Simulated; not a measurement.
# How far to go with the dielectric constant against the mesh: ZrO₂ (Fm-3m, 3 atoms in the cell)

```
CELL_PARAMETERS angstrom
      0.00000     2.55773     2.55773
      2.55773     0.00000     2.55773
      2.55773     2.55773     0.00000
ATOMIC_POSITIONS crystal
  Zr 0.00000 0.00000 0.00000
  O  0.25000 0.25000 0.25000
  O  0.75000 0.75000 0.75000
```

Method of the run: PBE, PAW files (plane waves).

Base settings: basis.ecutwfc = 420 eV; kpoints.mp_grid.grid = 8 8 8; hamiltonian.xc = pbe; hamiltonian.pseudopotentials = {kind: paw} (the program's default PAW files); scf.occupations.method = fermi_dirac; scf.occupations.width = 0.01 eV.

In this ladder: scf.occupations.method = fixed; scf.occupations.width = default; dielectric = true; dielectric.field_mesh = kpoints.

The starting cell has typed, rounded lattice constants, without a prior relaxation at this level. Its lattice was rescaled by up to half a per cent.

| kpoints.mp_grid.grid | largest Born charge (mean of the diagonal) (e) | mean ε∞ |
|---|---|---|
| 3 3 3 | 5.741 | 5.334 |
| 4 4 4 | 5.752 | 5.603 |
| 5 5 5 | 5.752 | 5.751 |
| 6 6 6 | 5.751 | 5.797 |
| 7 7 7 | 5.751 | 5.809 |
| 9 9 9 | 5.751 | 5.813 |
| 11 11 11 | 5.751 | 5.813 |
| 13 13 13 | 5.751 | 5.814 |
| 16 16 16 | 5.751 | 5.814 |
| 20 20 20 | 5.751 | 5.814 |

Coarsest kpoints.mp_grid.grid that holds the largest Born charge (mean of the diagonal) within 0.005 e of the last step, with all finer ones: 4 4 4; the step before is off by 0.010 e.

Coarsest kpoints.mp_grid.grid that holds the mean ε∞ within 0.05 of the last step, with all finer ones: 6 6 6; the step before is off by 0.062.

Keys are those of the program.
